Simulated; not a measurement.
One composition, many first guesses: Al(Me)2(OH2). Multiplicity 2 throughout.

Start A:

```xyz
12

Al     0.1601     0.0390     1.1578
C     -0.7074    -1.4636     0.0737
H     -1.3058    -2.1535     0.6839
H      0.0804    -2.0797    -0.3769
H     -1.3510    -1.1462    -0.7569
C     -0.7105     1.5470     0.0698
H     -0.8131     1.3507    -1.0065
H     -0.1749     2.5015     0.1622
H     -1.7245     1.7449     0.4312
O      1.9217     0.0390     0.0571
H      2.8078    -0.1656     0.3718
H      1.8172    -0.2136    -0.8670
```
Charge 0, spin multiplicity 2.

Calculation: PBE0/def2-TZVP, unrestricted as run.

```csv
,start,first stationary point,final structure,point group,ΔE (kcal/mol)
A,"pyramidal, angles summing to 284°",minimum,"same bonds, pyramidal, angles summing to 315°",C1,0.0
B,"T-shaped, trans C/O",minimum,"same bonds, pyramidal, angles summing to 315°",C1,0.0
C,ligands placed rigidly round Al1: trigonal planar,minimum,"same bonds, pyramidal, angles summing to 315°",C1,0.0
D,ligands placed rigidly round Al1: T-shaped,minimum,"same bonds, pyramidal, angles summing to 308°; against E: another conformation, C–Al–O–H torsions 1/3/118/121° against 28/94/145/148°",Cs,0.4
E,trigonal planar,minimum,"same bonds, pyramidal, angles summing to 315°",C1,0.0
F,ligands placed rigidly round Al1: trigonal pyramidal,minimum,"same bonds, pyramidal, angles summing to 315°",C1,0.0
G,reference geometry (rough xTB geometry),minimum,"same bonds, pyramidal, angles summing to 308°; against E: another conformation, C–Al–O–H torsions 1/119° against 28/94/145/148°",Cs,0.4
```

ΔE is the electronic energy of the final structure above the lowest one found. Bonds are judged by distance (1.2 times the sum of covalent radii, 1.32 for bridging hydrogen, 1.5 where pieces are held stiffly; atoms across a flat four-ring of two O, N, S or halogen bridges, and doubly bridged s-block atoms, are not joined). A few starts can't show that the lowest structure is among them.
